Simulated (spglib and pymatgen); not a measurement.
Simulated powder pattern, Fe Kα, λ = 1.93735 Å (kinematic, ideal powder, no thermal factors, no anomalous dispersion; the 14 strongest lines at most, above 1 %, up to 2θ = 90°):

| 2θ (°) | I/Imax (%) |
|---|---|
| 31.45 | 1.2 |
| 48.64 | 100 |
| 50.40 | 23 |
| 59.81 | 27 |
| 81.93 | 23 |
| 89.66 | 9.7 |

### Question
To which candidate does the pattern belong?
A) ZrSi, Cmcm (No. 63), a = 3.7714 Å, b = 9.9472 Å, c = 3.7568 Å, α = β = γ = 90.00°
B) ZrGe2, Cmcm (No. 63), a = 3.8114 Å, b = 15.2274 Å, c = 3.7743 Å, α = β = γ = 90.00°
C) Zr2Ga, I4/mcm (No. 140), a = b = 6.6759 Å, c = 5.4727 Å, α = β = γ = 90.00°
D) ZrGa3, I4/mmm (No. 139), a = b = 3.8862 Å, c = 9.1006 Å, α = β = γ = 90.00°

### Answer
D, ZrGa3, I4/mmm (No. 139), a = b = 3.8862 Å, c = 9.1006 Å, α = β = γ = 90.00°

Other candidates: ZrSi, DFT-relaxed, Materials Project mp-11322; Zr2Ga, DFT-relaxed, Materials Project mp-569833; ZrGe2, DFT-relaxed, Materials Project mp-2430.

The structure is the DFT-relaxed one (GGA, GGA+U or r2SCAN) of Materials Project entry mp-30685. By spglib and pymatgen, symprec 0.01 Å.
